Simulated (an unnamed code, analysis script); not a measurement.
# MnSb: non-collinear orders

Do the moments of MnSb prefer to cant? Several patterns are started on spinors.

Method: PBE, PAW set soft_1, in the unnamed code.

Report form: the programs' logs are mostly left out.

The database entry behind the starting cell differs from later determinations by our own check (a about 0.5 % long), so it need not match the best structure at ambient conditions.

## 1. Starting point

Symmetry: P6_3/mmc, No. 194, hexagonal system. The conventional cell has a = 4.150 Å, b = 4.150 Å, c = 5.780 Å, α = 90.00°, β = 90.00°, γ = 120.00°. Nearest to Mn lie 6 Sb at 2.80 Å and 2 Mn at 2.89 Å. Nearest to Sb lie 6 Mn at 2.80 Å. Farther neighbours are not listed.

The cell of this run holds 8 atoms, 4 of them with a starting moment; values «a cell» refer to the cell of the run in question.

## 2. Two spin channels first

First a free collinear run, to see which state the typed moments lead to.

Contents of input.yaml:

```yaml
crystal:
  lattice:
    - [4.15, 0.0, 0.0]
    - [-2.075, 3.5940054257, 0.0]
    - [0.0, 0.0, 11.56]
  atoms:
    - { symbol: Mn, position: [0.0, 0.0, 0.0], spin: 3.5 }
    - { symbol: Mn, position: [0.0, 0.0, 0.5], spin: 3.5 }
    - { symbol: Mn, position: [0.0, 0.0, 0.25], spin: 3.5 }
    - { symbol: Mn, position: [0.0, 0.0, 0.75], spin: 3.5 }
    - { symbol: Sb, position: [0.3333333333, 0.6666666667, 0.125] }
    - { symbol: Sb, position: [0.3333333333, 0.6666666667, 0.625] }
    - { symbol: Sb, position: [0.6666666667, 0.3333333333, 0.375] }
    - { symbol: Sb, position: [0.6666666667, 0.3333333333, 0.875] }
magnetization:
  spin_polarized: true
kpoints:
  mp_grid: { grid: [6, 6, 2] }
hamiltonian:
  xc: pbe
  pseudopotentials: { kind: paw, paw: { folder: soft_1 } }
scf:
  occupations: { method: fermi_dirac, width: 0.05 }
  max_iter: 120
  convergence: { dr2_threshold: 1.0e-08 }
  lower_state_search: "off"
output:
  write_density: true
  write_potential: true
  elf: true
  volumetric_format: npy
```

The run is started by

```sh
$ dft run input.yaml --threads 2 --pin off --max-ram 5632MiB --backend cpu --events-out ev --progress --plain --runs-dir out
```

Wall time 16 s (2 threads of Arm Neoverse V1, shared host); peak memory 0.63 GiB.

Spin moment in the atom's sphere by atom:

```tsv
atom	spin moment in the atom's sphere (μB)
Mn1	3.44
Mn2	3.44
Mn3	3.44
Mn4	3.44
Sb5	-0.13
Sb6	-0.13
Sb7	-0.13
Sb8	-0.13
```

Tables count atoms from 1; parts of the log count from 0.

The run ends ferromagnetic on the main sites, with smaller opposed moments on others, with a net moment of 13.4 μB a cell. Only this order was typed.

Spin density in the ac plane at fractional y = 0.000, with atoms of Mn within 0.2 Å of it.

Values in e/Å³, 24 rows by 14 columns, each cell a mean:
```
3.3 1.9 0.5 0.2 0.0 0.0 0.0 0.0 0.0 0.0 0.1 0.2 0.9 2.3
0.3 0.2 0.1 0.0 0.0 0.0 0.0 0.0 0.0 0.0 0.0 0.1 0.1 0.3
0.0 0.0 0.0 0.0 0.0 0.0 0.0 0.0 0.0 0.0 0.0 0.0 0.0 0.0
0.1 0.0 0.0 0.0 0.0 0.0 0.0 0.0 0.0 0.0 0.0 0.0 0.0 0.1
0.9 0.6 0.2 0.1 0.0 0.0 0.0 0.0 0.0 0.0 0.0 0.1 0.3 0.7
5.4 3.0 0.7 0.2 0.0 0.0 0.0 0.0 0.0 0.0 0.1 0.3 1.3 3.8
3.4 2.0 0.5 0.2 0.0 0.0 0.0 0.0 0.0 0.0 0.1 0.2 0.9 2.4
0.3 0.2 0.1 0.0 0.0 0.0 0.0 0.0 0.0 0.0 0.0 0.1 0.1 0.2
0.0 0.0 0.0 0.0 0.0 0.0 0.0 0.0 0.0 0.0 0.0 0.0 0.0 0.0
0.1 0.0 0.0 0.0 0.0 0.0 0.0 0.0 0.0 0.0 0.0 0.0 0.0 0.1
1.0 0.6 0.2 0.1 0.0 0.0 0.0 0.0 0.0 0.0 0.0 0.1 0.4 0.8
5.4 3.0 0.7 0.2 0.0 0.0 0.0 0.0 0.0 0.0 0.1 0.3 1.3 3.8
3.3 1.9 0.5 0.2 0.0 0.0 0.0 0.0 0.0 0.0 0.1 0.2 0.9 2.3
0.3 0.2 0.1 0.0 0.0 0.0 0.0 0.0 0.0 0.0 0.0 0.1 0.1 0.3
0.0 0.0 0.0 0.0 0.0 0.0 0.0 0.0 0.0 0.0 0.0 0.0 0.0 0.0
0.1 0.0 0.0 0.0 0.0 0.0 0.0 0.0 0.0 0.0 0.0 0.0 0.0 0.1
0.9 0.6 0.2 0.1 0.0 0.0 0.0 0.0 0.0 0.0 0.0 0.1 0.3 0.7
5.4 3.0 0.7 0.2 0.0 0.0 0.0 0.0 0.0 0.0 0.1 0.3 1.3 3.8
3.4 2.0 0.5 0.2 0.0 0.0 0.0 0.0 0.0 0.0 0.1 0.2 0.9 2.4
0.3 0.2 0.1 0.0 0.0 0.0 0.0 0.0 0.0 0.0 0.0 0.1 0.1 0.2
0.0 0.0 0.0 0.0 0.0 0.0 0.0 0.0 0.0 0.0 0.0 0.0 0.0 0.0
0.1 0.0 0.0 0.0 0.0 0.0 0.0 0.0 0.0 0.0 0.0 0.0 0.0 0.1
1.0 0.6 0.2 0.1 0.0 0.0 0.0 0.0 0.0 0.0 0.0 0.1 0.4 0.8
5.4 3.0 0.7 0.2 0.0 0.0 0.0 0.0 0.0 0.0 0.1 0.3 1.3 3.8
```
Columns run along a (4.1 Å), rows up along c (11.6 Å). Atoms in or near the plane, at fractional coordinates: Mn at (0.00, 0.00), Mn at (0.00, 0.50), Mn at (0.00, 0.25), Mn at (0.00, 0.75).

Valence density in the ac plane at fractional y = 0.000, with atoms of Mn within 0.2 Å of it. It is the smooth field of the valence electrons, not physical close to the nuclei.

Ten steps, logarithmic in the rise over the least value, from '0' (0 e/Å³) to '9' (23 e/Å³), each cell a mean:
```
87410000000258
43100000000023
00000001000000
11000000000001
65210000000135
98520000000269
97410000000268
33100000000023
00000001000000
11000000000001
65210000000135
98520000000269
87410000000258
43100000000023
00000001000000
11000000000001
65210000000135
98520000000269
97410000000268
33100000000023
00000001000000
11000000000001
65210000000135
98520000000269
```
Columns run along a (4.1 Å), rows up along c (11.6 Å). Atoms in or near the plane, at fractional coordinates: Mn at (0.00, 0.00), Mn at (0.00, 0.50), Mn at (0.00, 0.25), Mn at (0.00, 0.75).

ELF in the ac plane at fractional y = 0.000, with atoms of Mn within 0.2 Å of it. It is the smooth field of the valence electrons, not physical close to the nuclei.

Values, 24 rows by 14 columns, each cell a mean:
```
0.65 0.55 0.32 0.18 0.23 0.31 0.34 0.34 0.34 0.30 0.19 0.20 0.42 0.59
0.29 0.24 0.19 0.24 0.40 0.46 0.46 0.45 0.46 0.45 0.34 0.22 0.20 0.26
0.26 0.28 0.34 0.43 0.51 0.50 0.45 0.44 0.47 0.51 0.49 0.40 0.31 0.27
0.22 0.22 0.26 0.37 0.48 0.50 0.46 0.45 0.47 0.50 0.45 0.34 0.24 0.22
0.44 0.36 0.21 0.19 0.32 0.41 0.43 0.42 0.43 0.39 0.26 0.18 0.26 0.39
0.75 0.64 0.39 0.19 0.19 0.27 0.29 0.29 0.29 0.25 0.17 0.23 0.50 0.68
0.66 0.56 0.32 0.18 0.23 0.31 0.34 0.34 0.33 0.30 0.18 0.20 0.42 0.60
0.29 0.24 0.19 0.25 0.40 0.46 0.46 0.45 0.47 0.46 0.34 0.22 0.20 0.26
0.26 0.28 0.34 0.43 0.51 0.50 0.45 0.44 0.47 0.51 0.49 0.40 0.31 0.27
0.22 0.22 0.26 0.37 0.48 0.50 0.46 0.45 0.47 0.50 0.45 0.34 0.24 0.22
0.44 0.36 0.21 0.19 0.32 0.40 0.42 0.42 0.42 0.39 0.26 0.18 0.27 0.39
0.75 0.64 0.38 0.19 0.19 0.27 0.29 0.29 0.29 0.26 0.17 0.23 0.50 0.68
0.65 0.55 0.32 0.18 0.23 0.31 0.34 0.34 0.34 0.30 0.19 0.20 0.42 0.59
0.29 0.24 0.19 0.24 0.40 0.46 0.46 0.45 0.46 0.45 0.34 0.22 0.20 0.26
0.26 0.28 0.34 0.43 0.51 0.50 0.45 0.44 0.47 0.51 0.49 0.40 0.31 0.27
0.22 0.22 0.26 0.37 0.48 0.50 0.46 0.45 0.47 0.50 0.45 0.34 0.24 0.22
0.44 0.36 0.21 0.19 0.32 0.41 0.43 0.42 0.43 0.39 0.26 0.18 0.26 0.39
0.75 0.64 0.39 0.19 0.19 0.27 0.29 0.29 0.29 0.25 0.17 0.23 0.50 0.68
0.66 0.56 0.32 0.18 0.23 0.31 0.34 0.34 0.33 0.30 0.18 0.20 0.42 0.60
0.29 0.24 0.19 0.25 0.40 0.46 0.46 0.45 0.47 0.46 0.34 0.22 0.20 0.26
0.26 0.28 0.34 0.43 0.51 0.50 0.45 0.44 0.47 0.51 0.49 0.40 0.31 0.27
0.22 0.22 0.26 0.37 0.48 0.50 0.46 0.45 0.47 0.50 0.45 0.34 0.24 0.22
0.44 0.36 0.21 0.19 0.32 0.40 0.42 0.42 0.42 0.39 0.26 0.18 0.27 0.39
0.75 0.64 0.38 0.19 0.19 0.27 0.29 0.29 0.29 0.26 0.17 0.23 0.50 0.68
```
Columns run along a (4.1 Å), rows up along c (11.6 Å). Atoms in or near the plane, at fractional coordinates: Mn at (0.00, 0.00), Mn at (0.00, 0.50), Mn at (0.00, 0.25), Mn at (0.00, 0.75).

## 3. The same state on a denser mesh

Levels at the Fermi energy are partly filled, so moments and energy differences can hang on the k-mesh, and the state is solved again on a denser one.

input.yaml, the sections that differ from step 2:

```yaml
crystal:
  lattice:
    - [4.15, 0.0, 0.0]
    - [-2.075, 3.5940054257, 0.0]
    - [0.0, 0.0, 11.56]
  atoms:
    - { symbol: Mn, position: [0.0, 0.0, 0.0], spin: 3.44 }
    - { symbol: Mn, position: [0.0, 0.0, 0.5], spin: 3.44 }
    - { symbol: Mn, position: [0.0, 0.0, 0.25], spin: 3.44 }
    - { symbol: Mn, position: [0.0, 0.0, 0.75], spin: 3.44 }
    - { symbol: Sb, position: [0.3333333333, 0.6666666667, 0.125] }
    - { symbol: Sb, position: [0.3333333333, 0.6666666667, 0.625] }
    - { symbol: Sb, position: [0.6666666667, 0.3333333333, 0.375] }
    - { symbol: Sb, position: [0.6666666667, 0.3333333333, 0.875] }
kpoints:
  mp_grid: { grid: [11, 11, 4] }
basis:
  ecutwfc: 420.0
checkpoint:
  read: start
  write: ck
  compress: false
  write_wavefunctions: false
  write_every: 100000
# magnetization, hamiltonian, scf: as in step 2
# output: removed
```

The run is started by

```sh
$ dft run input.yaml --threads 4 --pin off --max-ram 11264MiB --backend cpu --events-out ev --progress --plain --runs-dir out
```

The job ended after 16 s (4 threads; peak memory 1.1 GiB).

Spin moment in the atom's sphere by atom:

```tsv
atom	spin moment in the atom's sphere (μB)
Mn1	3.43
Mn2	3.43
Mn3	3.43
Mn4	3.43
Sb5	-0.13
Sb6	-0.13
Sb7	-0.13
Sb8	-0.13
```

The run ends ferromagnetic on the main sites, with smaller opposed moments on others, with a net moment of 13.4 μB a cell, against 13.4 μB on the first mesh.

Signs and angles in the names of the patterns follow the order of the magnetic atoms in the input, which need not be their order in space.

In the spinor runs that follow the search for lower states is off.

## 4. Start: ferro

The parallel pattern comes first.

input.yaml, the sections that differ from step 3:

```yaml
crystal:
  lattice:
    - [4.15, 0.0, 0.0]
    - [-2.075, 3.5940054257, 0.0]
    - [0.0, 0.0, 11.56]
  atoms:
    - { symbol: Mn, position: [0.0, 0.0, 0.0], spin: 3.43, spin_axis: [0.0, 0.0, 1.0] }
    - { symbol: Mn, position: [0.0, 0.0, 0.5], spin: 3.43, spin_axis: [0.0, 0.0, 1.0] }
    - { symbol: Mn, position: [0.0, 0.0, 0.25], spin: 3.43, spin_axis: [0.0, 0.0, 1.0] }
    - { symbol: Mn, position: [0.0, 0.0, 0.75], spin: 3.43, spin_axis: [0.0, 0.0, 1.0] }
    - { symbol: Sb, position: [0.3333333333, 0.6666666667, 0.125] }
    - { symbol: Sb, position: [0.3333333333, 0.6666666667, 0.625] }
    - { symbol: Sb, position: [0.6666666667, 0.3333333333, 0.375] }
    - { symbol: Sb, position: [0.6666666667, 0.3333333333, 0.875] }
magnetization:
  noncollinear: true
# kpoints, hamiltonian, scf, basis: as in step 3
# checkpoint: removed
```

The run is started by

```sh
$ dft run input.yaml --threads 2 --pin off --max-ram 5632MiB --backend cpu --events-out ev --progress --plain --runs-dir out
```

It took 3.3 min on 2 threads; peak memory 2 GiB.

It ends ferromagnetic; the largest site carries 3.43 μB.

Spin moment in the atom's sphere by atom:

```tsv
atom	x (μB)	y (μB)	z (μB)	size
Mn1	0.00	0.00	3.43	3.43
Mn2	0.00	0.00	3.43	3.43
Mn3	0.00	0.00	3.43	3.43
Mn4	0.00	0.00	3.43	3.43
Sb5	0.00	0.00	-0.13	0.13
Sb6	0.00	0.00	-0.13	0.13
Sb7	0.00	0.00	-0.13	0.13
Sb8	0.00	0.00	-0.13	0.13
```

## 5. Start: collinear ++--

A symmetric pattern; a run keeps it where it is stationary.

input.yaml, the sections that differ from step 4:

```yaml
crystal:
  lattice:
    - [4.15, 0.0, 0.0]
    - [-2.075, 3.5940054257, 0.0]
    - [0.0, 0.0, 11.56]
  atoms:
    - { symbol: Mn, position: [0.0, 0.0, 0.0], spin: 3.43, spin_axis: [0.0, 0.0, 1.0] }
    - { symbol: Mn, position: [0.0, 0.0, 0.5], spin: 3.43, spin_axis: [0.0, 0.0, 1.0] }
    - { symbol: Mn, position: [0.0, 0.0, 0.25], spin: 3.43, spin_axis: [0.0, 0.0, -1.0] }
    - { symbol: Mn, position: [0.0, 0.0, 0.75], spin: 3.43, spin_axis: [0.0, 0.0, -1.0] }
    - { symbol: Sb, position: [0.3333333333, 0.6666666667, 0.125] }
    - { symbol: Sb, position: [0.3333333333, 0.6666666667, 0.625] }
    - { symbol: Sb, position: [0.6666666667, 0.3333333333, 0.375] }
    - { symbol: Sb, position: [0.6666666667, 0.3333333333, 0.875] }
output:
  write_density: true
  write_potential: true
  elf: true
  volumetric_format: npy
# kpoints, hamiltonian, scf, basis, magnetization: as in step 4
```

It took 4.1 min on 2 threads; peak memory 2 GiB; 8.2 min of CPU time.

It ends antiferromagnetic; the largest site carries 3.37 μB.

Spin moment in the atom's sphere by atom:

```tsv
atom	x (μB)	y (μB)	z (μB)	size
Mn1	0.00	0.00	3.37	3.37
Mn2	0.00	0.00	3.37	3.37
Mn3	0.00	0.00	-3.37	3.37
Mn4	0.00	0.00	-3.37	3.37
Sb5	0.00	0.00	0.00	0.00
Sb6	0.00	0.00	0.00	0.00
Sb7	0.00	0.00	0.00	0.00
Sb8	0.00	0.00	0.00	0.00
```

## 6. Start: 90 degrees in a plane

input.yaml, the sections that differ from step 5:

```yaml
crystal:
  lattice:
    - [4.15, 0.0, 0.0]
    - [-2.075, 3.5940054257, 0.0]
    - [0.0, 0.0, 11.56]
  atoms:
    - { symbol: Mn, position: [0.0, 0.0, 0.0], spin: 3.43, spin_axis: [1.0, 0.0, 0.0] }
    - { symbol: Mn, position: [0.0, 0.0, 0.5], spin: 3.43, spin_axis: [0.0, 1.0, 0.0] }
    - { symbol: Mn, position: [0.0, 0.0, 0.25], spin: 3.43, spin_axis: [-1.0, 0.0, 0.0] }
    - { symbol: Mn, position: [0.0, 0.0, 0.75], spin: 3.43, spin_axis: [0.0, -1.0, 0.0] }
    - { symbol: Sb, position: [0.3333333333, 0.6666666667, 0.125] }
    - { symbol: Sb, position: [0.3333333333, 0.6666666667, 0.625] }
    - { symbol: Sb, position: [0.6666666667, 0.3333333333, 0.375] }
    - { symbol: Sb, position: [0.6666666667, 0.3333333333, 0.875] }
# kpoints, hamiltonian, scf, basis, magnetization: as in step 5
# output: removed
```

Wall time 11 min (2 threads); peak memory 2 GiB; 22 min of CPU time.

It ends antiferromagnetic; the largest site carries 3.38 μB.

Spin moment in the atom's sphere by atom:

```tsv
atom	x (μB)	y (μB)	z (μB)	size
Mn1	2.39	-2.39	0.00	3.38
Mn2	-2.39	2.39	0.00	3.38
Mn3	-2.39	2.39	0.00	3.38
Mn4	2.39	-2.39	0.00	3.38
Sb5	0.00	0.00	0.00	0.00
Sb6	0.00	0.00	0.00	0.00
Sb7	0.09	-0.09	0.00	0.12
Sb8	-0.09	0.09	0.00	0.12
```

## 7. Start: random 1

Random directions favour no pattern, so the moments can find one that was not thought of.

input.yaml, the sections that differ from step 6:

```yaml
crystal:
  lattice:
    - [4.15, 0.0, 0.0]
    - [-2.075, 3.5940054257, 0.0]
    - [0.0, 0.0, 11.56]
  atoms:
    - { symbol: Mn, position: [0.0, 0.0, 0.0], spin: 3.43, spin_axis: [0.9563, -0.259908, -0.133935] }
    - { symbol: Mn, position: [0.0, 0.0, 0.5], spin: 3.43, spin_axis: [0.586444, -0.061743, -0.807633] }
    - { symbol: Mn, position: [0.0, 0.0, 0.25], spin: 3.43, spin_axis: [-0.753754, -0.637742, 0.158554] }
    - { symbol: Mn, position: [0.0, 0.0, 0.75], spin: 3.43, spin_axis: [0.635732, -0.769658, -0.058918] }
    - { symbol: Sb, position: [0.3333333333, 0.6666666667, 0.125] }
    - { symbol: Sb, position: [0.3333333333, 0.6666666667, 0.625] }
    - { symbol: Sb, position: [0.6666666667, 0.3333333333, 0.375] }
    - { symbol: Sb, position: [0.6666666667, 0.3333333333, 0.875] }
# kpoints, hamiltonian, scf, basis, magnetization: as in step 6
```

The job ended after 32 min (2 threads; peak memory 3.5 GiB; 65 min of CPU time).

It ends ferromagnetic; the largest site carries 3.43 μB.

Spin moment in the atom's sphere by atom:

```tsv
atom	x (μB)	y (μB)	z (μB)	size
Mn1	1.63	-2.77	-1.18	3.43
Mn2	1.63	-2.78	-1.18	3.43
Mn3	1.63	-2.78	-1.18	3.43
Mn4	1.63	-2.77	-1.18	3.43
Sb5	-0.06	0.10	0.04	0.13
Sb6	-0.06	0.10	0.04	0.13
Sb7	-0.06	0.10	0.04	0.13
Sb8	-0.06	0.10	0.04	0.13
```

## 8. Start: random 2

input.yaml, the sections that differ from step 7:

```yaml
crystal:
  lattice:
    - [4.15, 0.0, 0.0]
    - [-2.075, 3.5940054257, 0.0]
    - [0.0, 0.0, 11.56]
  atoms:
    - { symbol: Mn, position: [0.0, 0.0, 0.0], spin: 3.43, spin_axis: [0.9627, 0.219597, 0.15807] }
    - { symbol: Mn, position: [0.0, 0.0, 0.5], spin: 3.43, spin_axis: [-0.54763, 0.200896, -0.812245] }
    - { symbol: Mn, position: [0.0, 0.0, 0.25], spin: 3.43, spin_axis: [-0.941931, 0.059496, -0.330495] }
    - { symbol: Mn, position: [0.0, 0.0, 0.75], spin: 3.43, spin_axis: [-0.57763, 0.389121, -0.717585] }
    - { symbol: Sb, position: [0.3333333333, 0.6666666667, 0.125] }
    - { symbol: Sb, position: [0.3333333333, 0.6666666667, 0.625] }
    - { symbol: Sb, position: [0.6666666667, 0.3333333333, 0.375] }
    - { symbol: Sb, position: [0.6666666667, 0.3333333333, 0.875] }
# kpoints, hamiltonian, scf, basis, magnetization: as in step 7
```

It took 27 min on 2 threads; peak memory 3.5 GiB; 54 min of CPU time.

It ends ferromagnetic; the largest site carries 3.43 μB.

## 9. Start: tetrahedral

input.yaml, the sections that differ from step 8:

```yaml
crystal:
  lattice:
    - [4.15, 0.0, 0.0]
    - [-2.075, 3.5940054257, 0.0]
    - [0.0, 0.0, 11.56]
  atoms:
    - { symbol: Mn, position: [0.0, 0.0, 0.0], spin: 3.43, spin_axis: [0.57735, 0.57735, 0.57735] }
    - { symbol: Mn, position: [0.0, 0.0, 0.5], spin: 3.43, spin_axis: [0.57735, -0.57735, -0.57735] }
    - { symbol: Mn, position: [0.0, 0.0, 0.25], spin: 3.43, spin_axis: [-0.57735, 0.57735, -0.57735] }
    - { symbol: Mn, position: [0.0, 0.0, 0.75], spin: 3.43, spin_axis: [-0.57735, -0.57735, 0.57735] }
    - { symbol: Sb, position: [0.3333333333, 0.6666666667, 0.125] }
    - { symbol: Sb, position: [0.3333333333, 0.6666666667, 0.625] }
    - { symbol: Sb, position: [0.6666666667, 0.3333333333, 0.375] }
    - { symbol: Sb, position: [0.6666666667, 0.3333333333, 0.875] }
# kpoints, hamiltonian, scf, basis, magnetization: as in step 8
```

The job ended after 18 min (2 threads; peak memory 2.8 GiB).

It ends coplanar compensated; the largest site carries 3.35 μB.

## 10. Ranking

The last two columns average e·e over the pairs of the two nearest shells of magnetic atoms: 1 is parallel, −1 opposed.

The states reached:

```tsv
start	final state	energy (meV/magnetic atom)	net moment (μB/cell)	mean moment (μB)	least moment (μB)	typed angles to the first (deg)	final angles to the first (deg)	triple product of the first three	mean cosine, nearest magnetic neighbours	second shell
ferro	ferromagnetic	0	13.37	3.429	3.429	0 0 0	0 0 0	0	1	1
collinear ++--	antiferromagnetic	109.8	0	3.373	3.373	0 180 180	0 180 180	0	-1	1
90 degrees in a plane	antiferromagnetic	48.38	0	3.379	3.379	90 180 90	180 180 0	0	0	1
random 1	ferromagnetic	0	13.37	3.429	3.429	47 125 35	0 0 0	0	1	1
random 2	ferromagnetic	0	13.37	3.429	3.429	128 161 126	0 0 0	0	1	1
tetrahedral	coplanar compensated	58.61	0	3.355	3.355	109 109 109	180 90 90	3.00e-4	0	1
```

## 11. Summary of results

| Item | Value |
| --- | --- |
| lowest state found | ferromagnetic |
| mean cosine between nearest magnetic neighbours there | 1.0 |
| net moment of the lowest state | 13.4 μB a cell |
| mean moment in the lowest state | 3.43 μB |

**Reading.** The lowest state found is ferromagnetic, reached from the start «ferro», 48.4 meV a magnetic atom under the next one (antiferromagnetic). 3 of the 6 converged starts end within 0.1 meV of the lowest. 4 starts left the typed angles, so their energies belong to the state reached. Without spin–orbit coupling only the angles between moments count. Only the listed patterns were tried. The 6 spinor runs took 1.6 h of wall time, added up. Energies are free energies at a smearing of 0.05 eV, and with partly filled levels differences shift, at times strongly, as the smearing goes to zero. In doubt: the program's search for lower states was switched off, so a lower magnetic state than those reached may exist.

[Logs and program files are shortened in this print: banners, set-up blocks, solver, clock and traceback lines can be left out without a mark of their own.]

[Logs are printed without paths, hosts, clocks, repeated set-up lines and the standing remarks that a program may print on its own settings, such as how far it seeks lower states.]

[Hosts, paths, dates, database ids (printed as entryN), source tags and the programs' standing remarks are cut or masked in the printed files.]
